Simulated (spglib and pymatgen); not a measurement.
Space group Amm2 (No. 38); a = 4.1471 Å, b = 5.1850 Å, c = 8.8168 Å, α = β = γ = 90.00°

| atom | site | symmetry | x | y | z |
|---|---|---|---|---|---|
| Ta | 2a | mm2 | 0.0000 | 0.0000 | 0.3378 |
| Ta | 2b | mm2 | 0.5000 | 0.5000 | 0.1619 |
| Co | 4d | m.. | 0.0000 | 0.2374 | 0.0817 |
| Ni | 2a | mm2 | 0.0000 | 0.0000 | 0.8396 |
| Ni | 4e | m.. | 0.5000 | 0.2623 | 0.4186 |
| Ni | 2b | mm2 | 0.5000 | 0.5000 | 0.6598 |

All Co atoms are moved by 0.15 Å along [001], the rest is kept.

Problem. What space group results, and how do the sites split?

Solution. Orthorhombic, point group mm2 (order 4, from 4), Pearson symbol oS16. Geometry alone; nothing is said of energy. Sites in one of the equivalent settings:

Space group Amm2 (No. 38); a = 4.1471 Å, b = 5.1850 Å, c = 8.8168 Å, α = β = γ = 90.00°

```json
[
 {"atom": "Ta", "site": "2a", "symmetry": "mm2", "x": "0.0000", "y": "0.0000", "z": "0.3378"},
 {"atom": "Ta", "site": "2b", "symmetry": "mm2", "x": "0.5000", "y": "0.5000", "z": "0.1619"},
 {"atom": "Co", "site": "4d", "symmetry": "m..", "x": "0.0000", "y": "0.2374", "z": "0.0987"},
 {"atom": "Ni", "site": "2a", "symmetry": "mm2", "x": "0.0000", "y": "0.0000", "z": "0.8396"},
 {"atom": "Ni", "site": "4e", "symmetry": "m..", "x": "0.5000", "y": "0.2623", "z": "0.4186"},
 {"atom": "Ni", "site": "2b", "symmetry": "mm2", "x": "0.5000", "y": "0.5000", "z": "0.6598"}
]
```

The structure is the DFT-relaxed one (GGA, GGA+U or r2SCAN) of Materials Project entry mp-1218015. (spglib and pymatgen; tolerance 0.01 Å.)
